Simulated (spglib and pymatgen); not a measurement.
Space group P-3c1 (No. 165); a = b = 7.4990 Å, c = 7.4651 Å, α = β = 90.00°, γ = 120.00°

| atom | site | symmetry | x | y | z |
|---|---|---|---|---|---|
| Li | 2b | -3.. | 0.0000 | 0.0000 | 0.0000 |
| Li | 4d | 3.. | 0.3333 | 0.6667 | 0.2127 |
| Li | 12g | 1 | 0.3542 | 0.3303 | 0.0882 |
| As | 6f | .2. | 0.3246 | 0.3246 | 0.7500 |

**Question.** Do the factor-group analysis of the Γ-point phonons.

**Answer.** Point group -3m, 24 atoms in the primitive cell, 72 modes. Γ = 5A1g + 6A2g + 11Eg + 6A1u + 7A2u + 13Eu. Acoustic: A2u + Eu. IR active: 6A2u + 12Eu. Raman active: 5A1g + 11Eg. Silent: 6A2g + 6A1u. (Labels as in phonopy's character tables, standard setting.)

The structure is the DFT-relaxed one (GGA, GGA+U or r2SCAN) of Materials Project entry mp-1191653. By spglib and pymatgen, symprec 0.01 Å.
